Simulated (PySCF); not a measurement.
Gas-phase reaction: 2 BCl₂ + H₂ + 2 O → 2 BCl₂OH

Computed with PySCF and rigid-rotor harmonic-oscillator thermochemistry at 1 bar. † marks an energy on the PBE0/def2-TZVP geometry and frequencies; other levels use their own. 6-31G* has spherical d functions here. Open shells (unrestricted): BCl₂ (multiplicity 2), O (multiplicity 3, electronic degeneracy 9); the rest are closed-shell singlets. Spin-orbit splitting is ignored; it lowers the true energy and changes the entropy of O. BCl₂OH: computed as isolated molecules; such fragments, hydroxides, amides, oligomers or adducts are transient or little studied in the gas. The harmonic model lacks anharmonicity and excited electronic states, which grow with temperature; levels with a mode under 35 cm⁻¹ are left out. Internal rotation in BCl₂OH is treated as a harmonic vibration of one conformer, which makes the entropy rough.

ΔH° and ΔS° at 298 K: HF/6-31G* -1102 kJ, -406 J/K; M06-2X/def2-TZVP† -1652 kJ, -403 J/K; PBE/def2-TZVP† -1667 kJ, -403 J/K.

Question: With the heat capacities included, give log10 K (1 bar) at 500, 600, 1600, 2000, 2500 K from HF/6-31G*, M06-2X/def2-TZVP†, PBE/def2-TZVP†.

Answer: 
| T (K) | HF/6-31G* | M06-2X/def2-TZVP† | PBE/def2-TZVP† |
|---|---|---|---|
| 500 | 93.8 | 151.3 | 152.9 |
| 600 | 74.5 | 122.5 | 123.8 |
| 1600 | 14.2 | 32.4 | 32.9 |
| 2000 | 7.0 | 21.6 | 22.0 |
| 2500 | 1.3 | 13.1 | 13.4 |
